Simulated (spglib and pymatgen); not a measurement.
Space group P-1 (No. 2); a = 7.856 Å, b = 8.077 Å, c = 9.511 Å, α = 97.69°, β = 111.20°, γ = 113.16°

| atom | site | symmetry | x | y | z |
|---|---|---|---|---|---|
| Co | 2i | 1 | 0.1728 | 0.2563 | 0.4573 |
| Co | 2i | 1 | 0.2983 | 0.7074 | 0.0325 |
| P | 2i | 1 | 0.1389 | 0.5503 | 0.2688 |
| P | 2i | 1 | 0.1696 | 0.9174 | 0.2448 |
| P | 2i | 1 | 0.2238 | 0.1365 | 0.7673 |
| O | 2i | 1 | 0.2269 | 0.4960 | 0.4125 |
| O | 2i | 1 | 0.1017 | 0.5699 | 0.8259 |
| O | 2i | 1 | 0.1881 | 0.7676 | 0.3380 |
| O | 2i | 1 | 0.2394 | 0.8966 | 0.1163 |
| O | 2i | 1 | 0.2559 | 0.2831 | 0.6819 |
| O | 2i | 1 | 0.8742 | 0.0691 | 0.3327 |
| O | 2i | 1 | 0.2381 | 0.5471 | 0.1559 |
| O | 2i | 1 | 0.0750 | 0.1536 | 0.8476 |
| O | 2i | 1 | 0.5722 | 0.8059 | 0.0811 |
| O | 2i | 1 | 0.2842 | 0.1104 | 0.3668 |

### Question
Generate every atomic position in the conventional cell.

### Answer
30 atoms, in fractional coordinates:

```json
[
 {"atom": "Co", "x": "0.1728", "y": "0.2563", "z": "0.4573"},
 {"atom": "Co", "x": "0.8272", "y": "0.7437", "z": "0.5427"},
 {"atom": "Co", "x": "0.2983", "y": "0.7074", "z": "0.0325"},
 {"atom": "Co", "x": "0.7017", "y": "0.2926", "z": "0.9675"},
 {"atom": "P", "x": "0.1389", "y": "0.5503", "z": "0.2688"},
 {"atom": "P", "x": "0.8611", "y": "0.4497", "z": "0.7312"},
 {"atom": "P", "x": "0.1696", "y": "0.9174", "z": "0.2448"},
 {"atom": "P", "x": "0.8304", "y": "0.0826", "z": "0.7552"},
 {"atom": "P", "x": "0.2238", "y": "0.1365", "z": "0.7673"},
 {"atom": "P", "x": "0.7762", "y": "0.8635", "z": "0.2327"},
 {"atom": "O", "x": "0.2269", "y": "0.4960", "z": "0.4125"},
 {"atom": "O", "x": "0.7731", "y": "0.5040", "z": "0.5875"},
 {"atom": "O", "x": "0.1017", "y": "0.5699", "z": "0.8259"},
 {"atom": "O", "x": "0.8983", "y": "0.4301", "z": "0.1741"},
 {"atom": "O", "x": "0.1881", "y": "0.7676", "z": "0.3380"},
 {"atom": "O", "x": "0.8119", "y": "0.2324", "z": "0.6620"},
 {"atom": "O", "x": "0.2394", "y": "0.8966", "z": "0.1163"},
 {"atom": "O", "x": "0.7606", "y": "0.1034", "z": "0.8837"},
 {"atom": "O", "x": "0.2559", "y": "0.2831", "z": "0.6819"},
 {"atom": "O", "x": "0.7441", "y": "0.7169", "z": "0.3181"},
 {"atom": "O", "x": "0.1258", "y": "0.9309", "z": "0.6673"},
 {"atom": "O", "x": "0.8742", "y": "0.0691", "z": "0.3327"},
 {"atom": "O", "x": "0.2381", "y": "0.5471", "z": "0.1559"},
 {"atom": "O", "x": "0.7619", "y": "0.4529", "z": "0.8441"},
 {"atom": "O", "x": "0.0750", "y": "0.1536", "z": "0.8476"},
 {"atom": "O", "x": "0.9250", "y": "0.8464", "z": "0.1524"},
 {"atom": "O", "x": "0.4278", "y": "0.1941", "z": "0.9189"},
 {"atom": "O", "x": "0.5722", "y": "0.8059", "z": "0.0811"},
 {"atom": "O", "x": "0.2842", "y": "0.1104", "z": "0.3668"},
 {"atom": "O", "x": "0.7158", "y": "0.8896", "z": "0.6332"}
]
```

Coordinates from mp-540204 of the Materials Project (computed, not measured). By spglib and pymatgen, symprec 0.01 Å.
